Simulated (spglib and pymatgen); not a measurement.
```cif
data_Pr4Rh4Si8
_chemical_formula_sum 'Pr4 Si8 Rh4'
_space_group_name_H-M_alt 'Cmcm'
_space_group_IT_number 63
_space_group_name_Hall '-C 2c 2'
_cell_length_a 4.29480
_cell_length_b 16.80907
_cell_length_c 4.18560
_cell_angle_alpha 90.000
_cell_angle_beta 90.000
_cell_angle_gamma 90.000
loop_
_space_group_symop_operation_xyz
  'x, y, z'
  '-x, -y, -z'
  '-x, -y, z+1/2'
  'x, y, -z+1/2'
  'x, -y, -z'
  '-x, y, z'
  '-x, y, -z+1/2'
  'x, -y, z+1/2'
  'x+1/2, y+1/2, z'
  '-x+1/2, -y+1/2, -z'
  '-x+1/2, -y+1/2, z+1/2'
  'x+1/2, y+1/2, -z+1/2'
  'x+1/2, -y+1/2, -z'
  '-x+1/2, y+1/2, z'
  '-x+1/2, y+1/2, -z+1/2'
  'x+1/2, -y+1/2, z+1/2'
loop_
_atom_site_label
_atom_site_type_symbol
_atom_site_symmetry_multiplicity
_atom_site_Wyckoff_symbol
_atom_site_fract_x
_atom_site_fract_y
_atom_site_fract_z
_atom_site_occupancy
Pr1 Pr 4 c 0.00000 0.10603 0.25000 1
Si1 Si 4 c 0.00000 0.45966 0.25000 1
Si2 Si 4 c 0.00000 0.24945 0.75000 1
Rh1 Rh 4 c 0.00000 0.31956 0.25000 1
```

### Question
Do the factor-group analysis of the Γ-point phonons.

### Answer
Point group mmm, 8 atoms in the primitive cell, 24 modes. Γ = 4Ag + 4B1g + 4B3g + 4B1u + 4B2u + 4B3u. Acoustic: B1u + B2u + B3u. IR active: 3B1u + 3B2u + 3B3u. Raman active: 4Ag + 4B1g + 4B3g. Silent: none. (Labels as in phonopy's character tables, standard setting.)

### Question
Can this crystal be polar, piezoelectric or chiral, and how many independent tensor components has it?

### Answer
| Property | Value |
|---|---|
| Point group | mmm |
| Centre of inversion | yes |
| Chiral (Sohncke) group | no |
| Spontaneous polarisation | forbidden |
| Dielectric tensor | 3 independent; non-zero ε11, ε22, ε33 |
| Piezoelectric tensor | all zero |
| Elastic tensor | 9 independent; non-zero C11, C12, C13, C22, C23, C33, C44, C55, C66 |

(Cartesian frame: a along x, b in the xy plane; Voigt indices.)

Structure: Materials Project mp-1079815, relaxed with DFT. Analysis: spglib and pymatgen, 0.01 Å.
